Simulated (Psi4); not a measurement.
dichlorodifluoromethane (CCl$_{2}$F$_{2}$), singlet, at a GFN2-xTB geometry; PBE/6-31G run with Psi4.

Psi4 was given this input:
```
memory 2 GB

molecule {
0 1
F    -0.07568153   -1.18441871   -1.00793111
C    -0.02772612   -0.33888056    0.01794289
F    -0.10865886   -1.06866927    1.12722657
Cl   -1.40522901    0.77404077   -0.06366532
Cl    1.51260667    0.53837542   -0.00582389
}

set {
  basis 6-31g
}

energy('pbe')
print_variables()
```

What the program printed (banner, timings and long lists left out):

```
   => Loading Basis Set <=

    Name: 6-31G
    Role: ORBITAL
    Keyword: BASIS

         ---------------------------------------------------------
                                   SCF
               by Justin Turney, Rob Parrish, Andy Simmonett
                          and Daniel G. A. Smith
                              RKS Reference
         ---------------------------------------------------------

  ==> Geometry <==

    Molecular point group: c1
    Full point group: C1

    Geometry (in Angstrom), charge = 0, multiplicity = 1:

       Center              X                  Y                   Z               Mass
    ------------   -----------------  -----------------  -----------------  -----------------
         F           -0.075014391631    -1.176264659045    -1.008362845423    18.998403162730
         C           -0.027058981631    -0.330726509045     0.017511154577    12.000000000000
         F           -0.107991721631    -1.060515219045     1.126794834577    18.998403162730
         CL          -1.404561871631     0.782194820955    -0.064097055423    34.968852682000
         CL           1.513273808369     0.546529470955    -0.006255625423    34.968852682000

  Running in c1 symmetry.

  Rotational constants: A =      0.13605  B =      0.08720  C =      0.07318 [cm^-1]
  Rotational constants: A =   4078.65580  B =   2614.05629  C =   2193.93683 [MHz]
  Nuclear repulsion =  303.208364921203781

  Charge       = 0
  Multiplicity = 1
  Electrons    = 58
  Nalpha       = 29
  Nbeta        = 29

  ==> Algorithm <==

  SCF Algorithm Type is DF.
  DIIS enabled.
  MOM disabled.
  Fractional occupation disabled.
  Guess Type is SAD.
  Energy threshold   = 1.00e-06
  Density threshold  = 1.00e-06
  Integral threshold = 1.00e-12

  ==> Primary Basis <==

  Basis Set: 6-31G
    Blend: 6-31G
    Number of shells: 29
    Number of basis functions: 53
    Number of Cartesian functions: 53
    Spherical Harmonics?: false
    Max angular momentum: 1

  ==> DFT Potential <==

   => LibXC <=

    Version 7.1.2
    S. Lehtola, C. Steigemann, M. J. T. Oliveira, and M. A. L. Marques,  SoftwareX 7, 1–5 (2018) (10.1016/j.softx.2017.11.002)

   => Composite Functional: PBE <=

    PBE GGA Exchange-Correlation Functional

    J.P. Perdew et. al., Phys. Rev. Lett., 77(18), 3865-3868, 1996

    Deriv               =              1
    GGA                 =           TRUE
    Meta                =          FALSE

    Exchange Hybrid     =          FALSE
[...]
   @DF-RKS iter   2: -1157.23259764153750    1.27839e-01   1.33118e-02 ADIIS/DIIS
   @DF-RKS iter   3: -1157.42426962707577   -1.91672e-01   1.40336e-03 ADIIS/DIIS
   @DF-RKS iter   4: -1157.42731382289890   -3.04420e-03   2.10398e-04 ADIIS/DIIS
   @DF-RKS iter   5: -1157.42738211058213   -6.82877e-05   4.37710e-05 DIIS
   @DF-RKS iter   6: -1157.42738444771931   -2.33714e-06   1.50742e-05 DIIS
   @DF-RKS iter   7: -1157.42738477323610   -3.25517e-07   7.59875e-07 DIIS
  Energy and wave function converged.

  ==> Post-Iterations <==

   Electrons on quadrature grid:
      Ntotal   =   58.0000065101 ; deviation = 6.510e-06

    Orbital Energies [Eh]
    ---------------------

    Doubly Occupied:

[...]
    Virtual:

[...]
    Final Occupation by Irrep:
              A
    DOCC [    29 ]
    NA   [    29 ]
    NB   [    29 ]

  @DF-RKS Final Energy: -1157.42738477323610

   => Energetics <=

    Nuclear Repulsion Energy =            303.2083649212037813
    One-Electron Energy =               -2202.8602802488476300
    Two-Electron Energy =                 824.4926587093991657
    DFT Exchange-Correlation Energy =     -82.2681281549915866
    Empirical Dispersion Energy =           0.0000000000000000
    VV10 Nonlocal Energy =                  0.0000000000000000
    Total Energy =                      -1157.4273847732360991

Computation Completed

Properties will be evaluated at   0.000000,   0.000000,   0.000000 [a0]

Properties computed using the SCF density matrix

 Multipole Moments:

 ------------------------------------------------------------------------------------
     Multipole            Electronic (a.u.)      Nuclear  (a.u.)        Total (a.u.)
 ------------------------------------------------------------------------------------

 L = 1.  Multiply by 2.5417464519 to convert [e a0] to [Debye]
 Dipole X            :         -0.0659555            0.0731211            0.0071656
 Dipole Y            :         -0.8061367            0.8937176            0.0875809
 Dipole Z            :          0.0426830           -0.0473201           -0.0046372
 Magnitude           :                                                    0.0879958

 ------------------------------------------------------------------------------------

  Variable Map:
  ----------------------------------------------------------------------------
[...]
  Array Variable Map:
  ----------------------------------------------------------------------------
[...]
[...]
```
